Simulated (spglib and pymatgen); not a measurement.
# EuRh2: a form to analyse

A powder of EuRh2 is cubic.

Simulated powder pattern, Mo Kα, λ = 0.71073 Å (kinematic, ideal powder, no thermal factors, no anomalous dispersion; the 18 strongest lines at most, above 1 %, up to 2θ = 45°):

| 2θ (°) | I/Imax (%) |
|---|---|
| 15.18 | 39 |
| 17.82 | 100 |
| 18.61 | 29 |
| 21.53 | 1.0 |
| 26.44 | 17 |
| 28.08 | 36 |
| 30.63 | 29 |
| 34.35 | 7.4 |
| 35.65 | 12 |
| 36.08 | 11 |
| 40.90 | 8.4 |
| 42.03 | 22 |
| 43.86 | 4.5 |

Index the lines and give the lattice centring and cell parameters.

With 1/d² = (h² + k² + l²)/a², the values of sin²θ stand in the ratios 8 : 11 : 12 : 16 : 24 : 27 : 32 : 40 : 43 : 44 : 56 : 59 : 64. Centring F, a = b = c = 7.612 Å, α = β = γ = 90.00°. Lines: 15.18° (220), 17.82° (311), 18.61° (222), 21.53° (400), 26.44° (422), 28.08° (511)+(333), 30.63° (440), 34.35° (620), 35.65° (533), 36.08° (622), 40.90° (642), 42.03° (731)+(553), 43.86° (800). The structure behind the pattern has space group Fd-3m, origin choice 1 (No. 227); the lines alone need not fix it.

The structure is the DFT-relaxed one (GGA, GGA+U or r2SCAN) of Materials Project entry mp-623827. Worked out with spglib and pymatgen to 0.01 Å.
